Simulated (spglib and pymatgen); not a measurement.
**Ho$_{3}$(Si$_{3}$Ru)$_{4}$: a form to analyse**

Here is the system:

```yaml
crystal:
  lattice:
    - [9.24750, -4.06365, 0.00000]
    - [9.24750, 4.06365, 0.00000]
    - [0.00000, 0.00000, 8.12968]
  atoms:
    - { symbol: Ho, position: [0.50000, 0.50000, 0.50000] }
    - { symbol: Ho, position: [0.00000, 0.00000, 0.00000] }
    - { symbol: Ho, position: [0.49620, 0.00380, 0.25000] }
    - { symbol: Ho, position: [0.50380, 0.99620, 0.75000] }
    - { symbol: Ho, position: [0.00380, 0.49620, 0.75000] }
    - { symbol: Ho, position: [0.99620, 0.50380, 0.25000] }
    - { symbol: Si, position: [0.20480, 0.20480, 0.50000] }
    - { symbol: Si, position: [0.79520, 0.79520, 0.50000] }
    - { symbol: Si, position: [0.29520, 0.29520, 0.00000] }
    - { symbol: Si, position: [0.70480, 0.70480, 0.00000] }
    - { symbol: Si, position: [0.66670, 0.33330, 0.16660] }
    - { symbol: Si, position: [0.33330, 0.66670, 0.83340] }
    - { symbol: Si, position: [0.83330, 0.16670, 0.66660] }
    - { symbol: Si, position: [0.16670, 0.83330, 0.33340] }
    - { symbol: Si, position: [0.87670, 0.88910, 0.27130] }
    - { symbol: Si, position: [0.12330, 0.11090, 0.72870] }
    - { symbol: Si, position: [0.62330, 0.61090, 0.77130] }
    - { symbol: Si, position: [0.37670, 0.38910, 0.22870] }
    - { symbol: Si, position: [0.88910, 0.87670, 0.72870] }
    - { symbol: Si, position: [0.11090, 0.12330, 0.27130] }
    - { symbol: Si, position: [0.61090, 0.62330, 0.22870] }
    - { symbol: Si, position: [0.38910, 0.37670, 0.77130] }
    - { symbol: Si, position: [0.65340, 0.11240, 0.49290] }
    - { symbol: Si, position: [0.34660, 0.88760, 0.50710] }
    - { symbol: Si, position: [0.84660, 0.38760, 0.99290] }
    - { symbol: Si, position: [0.15340, 0.61240, 0.00710] }
    - { symbol: Si, position: [0.11240, 0.65340, 0.50710] }
    - { symbol: Si, position: [0.88760, 0.34660, 0.49290] }
    - { symbol: Si, position: [0.38760, 0.84660, 0.00710] }
    - { symbol: Si, position: [0.61240, 0.15340, 0.99290] }
    - { symbol: Ru, position: [0.33050, 0.33050, 0.50000] }
    - { symbol: Ru, position: [0.66950, 0.66950, 0.50000] }
    - { symbol: Ru, position: [0.16950, 0.16950, 0.00000] }
    - { symbol: Ru, position: [0.83050, 0.83050, 0.00000] }
    - { symbol: Ru, position: [0.87270, 0.12730, 0.37280] }
    - { symbol: Ru, position: [0.12730, 0.87270, 0.62720] }
    - { symbol: Ru, position: [0.62730, 0.37270, 0.87280] }
    - { symbol: Ru, position: [0.37270, 0.62730, 0.12720] }
```

Reduce this cell to its standard setting and name the space group.

Orthorhombic, point group mmm, Pearson symbol oS76; the primitive cell holds 38 atoms. Sites, in one of the equivalent choices of origin:

Space group Cmce (No. 64); a = 18.4950 Å, b = 8.1273 Å, c = 8.1297 Å, α = β = γ = 90.00°

```csv
atom,site,symmetry,x,y,z
Ho,4a,2/m..,0.0000,0.0000,0.0000
Ho,8e,.2.,0.2500,0.2538,0.2500
Si,8d,2..,0.2952,0.0000,0.0000
Si,8f,m..,0.0000,0.3333,0.1666
Si,16g,1,0.1171,0.0062,0.2713
Si,16g,1,0.3829,0.2295,0.0071
Ru,8d,2..,0.1695,0.0000,0.0000
Ru,8f,m..,0.0000,0.1273,0.3728
```

Structure: Materials Project mp-1199895, relaxed with DFT. Analysis: spglib and pymatgen, 0.01 Å.
